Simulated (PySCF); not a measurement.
HCl₅Si₂, charge -1, doublet, at a GFN2-xTB geometry (a state made from the parent by changing its charge; the spin is typed, not shown lowest); CCSD(T)/STO-3G (PySCF).

PySCF was given this input:
```python
from pyscf import gto, scf, cc

mol = gto.M(
    atom='''
Cl    2.00365584   -1.98281306    0.40230230
Si    1.45854084   -0.23801100   -0.60294710
Cl    2.52260769    1.26642495    0.37503303
Si   -0.71568599    0.11546027    0.13756607
Cl   -2.36389574    0.39125038    1.63251723
Cl   -1.19921545    1.84676926   -0.97595558
Cl   -1.71731132   -1.39710933   -0.94873129
H     2.42073467   -0.40116737   -1.73248226
''',
    basis='sto-3g',
    charge=-1,
    spin=1,
    verbose=4,
)

mf = scf.UHF(mol)
mf.kernel()

mycc = cc.CCSD(mf, frozen=35)
mycc.kernel()
et = mycc.ccsd_t()
print('E(CCSD(T)) = %.10f' % (mycc.e_tot + et))
```

Question: Write the output that PySCF gives for this input, abridged.

Answer: 
```
PySCF version 2.14.0

[INPUT] verbose = 4
[INPUT] num. atoms = 8
[INPUT] num. electrons = 115
[INPUT] charge = -1
[INPUT] spin (= nelec alpha-beta = 2S) = 1
[INPUT] symmetry False subgroup None
[INPUT] Mole.unit = angstrom
[INPUT] Symbol           X                Y                Z      unit          X                Y                Z       unit  Magmom
[INPUT]  1 Cl     2.003655840000  -1.982813060000   0.402302300000 AA    3.786360785485  -3.746973639611   0.760241166283 Bohr   0.0
[INPUT]  2 Si     1.458540840000  -0.238011000000  -0.602947100000 AA    2.756242729093  -0.449775604634  -1.139404886601 Bohr   0.0
[INPUT]  3 Cl     2.522607690000   1.266424950000   0.375033030000 AA    4.767037653822   2.393196312816   0.708709714366 Bohr   0.0
[INPUT]  4 Si    -0.715685990000   0.115460270000   0.137566070000 AA   -1.352450512288   0.218188288568   0.259962196333 Bohr   0.0
[INPUT]  5 Cl    -2.363895740000   0.391250380000   1.632517230000 AA   -4.467115535626   0.739356064332   3.085010458334 Bohr   0.0
[INPUT]  6 Cl    -1.199215450000   1.846769260000  -0.975955580000 AA   -2.266188764847   3.489888116666  -1.844288755941 Bohr   0.0
[INPUT]  7 Cl    -1.717311320000  -1.397109330000  -0.948731290000 AA   -3.245248065415  -2.640153999775  -1.792842303905 Bohr   0.0
[INPUT]  8 H      2.420734670000  -0.401167370000  -1.732482260000 AA    4.574525546539  -0.758096459412  -3.273916987068 Bohr   0.0

nuclear repulsion = 919.054254044999
number of shells = 36
number of NR pGTOs = 192
number of NR cGTOs = 64
basis = sto-3g
ecp = {}

******** <class 'pyscf.scf.uhf.UHF'> ********
method = UHF
initial guess = minao
damping factor = 0
level_shift factor = 0
DIIS = <class 'pyscf.scf.diis.CDIIS'>
diis_start_cycle = 1
diis_space = 8
diis_damp = 0
SCF conv_tol = 1e-09
SCF conv_tol_grad = None
SCF max_cycles = 50
direct_scf = True
direct_scf_tol = 1e-13
number electrons alpha = 58  beta = 57
Set gradient conv threshold to 3.16228e-05
init E= -2843.41417750284

cycle= 1 E= -2844.78489524742  delta_E= -1.37  |g|= 0.293  |ddm|= 2.66
cycle= 2 E= -2844.89360387013  delta_E= -0.109  |g|= 0.079  |ddm|= 0.931
cycle= 3 E= -2844.90121811877  delta_E= -0.00761  |g|= 0.0269  |ddm|=  0.2
cycle= 4 E= -2844.90322041316  delta_E= -0.002  |g|= 0.00756  |ddm|= 0.165
cycle= 5 E= -2844.9034052836  delta_E= -0.000185  |g|= 0.00238  |ddm|= 0.0568
cycle= 6 E= -2844.90342385727  delta_E= -1.86e-05  |g|= 0.000845  |ddm|= 0.0178
cycle= 7 E= -2844.90342596966  delta_E= -2.11e-06  |g|= 0.000376  |ddm|= 0.00474
cycle= 8 E= -2844.9034264874  delta_E= -5.18e-07  |g|= 0.000119  |ddm|= 0.00279
cycle= 9 E= -2844.90342654121  delta_E= -5.38e-08  |g|= 4.73e-05  |ddm|= 0.000917
cycle= 10 E= -2844.90342654912  delta_E= -7.91e-09  |g|= 1.43e-05  |ddm|= 0.000346
cycle= 11 E= -2844.90342654976  delta_E= -6.43e-10  |g|= 4.08e-06  |ddm|= 9.24e-05
Extra cycle  E= -2844.90342654981  delta_E= -4.27e-11  |g|= 2.47e-06  |ddm|= 1.29e-05
converged SCF energy = -2844.90342654981  <S^2> = 0.77338813  2S+1 = 2.023253

******** <class 'pyscf.cc.uccsd.UCCSD'> ********
CC2 = 0
CCSD nocc = (np.int64(23), np.int64(22)), nmo = (29, 29)
frozen orbitals 35
max_cycle = 50
direct = 0
conv_tol = 1e-07
conv_tol_normt = 1e-06
diis_space = 6
diis_start_cycle = 0
diis_start_energy_diff = 1e+09
Init t2, MP2 energy = -0.0728188949586906
Init E_corr(UCCSD) = -0.0728188949666267
cycle = 1  E_corr(UCCSD) = -0.0870561575392787  dE = -0.0142372626  norm(t1,t2) = 0.0686106
cycle = 2  E_corr(UCCSD) = -0.0926117831092031  dE = -0.00555562557  norm(t1,t2) = 0.0253666
cycle = 3  E_corr(UCCSD) = -0.0957381908826908  dE = -0.00312640777  norm(t1,t2) = 0.0116122
cycle = 4  E_corr(UCCSD) = -0.0958653176180884  dE = -0.000127126735  norm(t1,t2) = 0.00282768
cycle = 5  E_corr(UCCSD) = -0.0958265327384891  dE = 3.87848796e-05  norm(t1,t2) = 0.0013385
cycle = 6  E_corr(UCCSD) = -0.0958317575142748  dE = -5.22477579e-06  norm(t1,t2) = 0.000341243
cycle = 7  E_corr(UCCSD) = -0.0958335446180444  dE = -1.78710377e-06  norm(t1,t2) = 0.000160015
cycle = 8  E_corr(UCCSD) = -0.095832795363443  dE = 7.49254601e-07  norm(t1,t2) = 5.4129e-05
cycle = 9  E_corr(UCCSD) = -0.0958324465482959  dE = 3.48815147e-07  norm(t1,t2) = 2.31672e-05
cycle = 10  E_corr(UCCSD) = -0.0958325689331455  dE = -1.2238485e-07  norm(t1,t2) = 8.79517e-06
cycle = 11  E_corr(UCCSD) = -0.0958326346499078  dE = -6.57167623e-08  norm(t1,t2) = 3.49205e-06
cycle = 12  E_corr(UCCSD) = -0.0958326504228558  dE = -1.5772948e-08  norm(t1,t2) = 1.41161e-06
cycle = 13  E_corr(UCCSD) = -0.0958326368467863  dE = 1.35760695e-08  norm(t1,t2) = 5.85164e-07
UCCSD converged
E(UCCSD) = -2844.999259186653  E_corr = -0.09583263684678631
UCCSD(T) correction = -0.00240310582736001
E(CCSD(T)) = -2845.0016622925
```
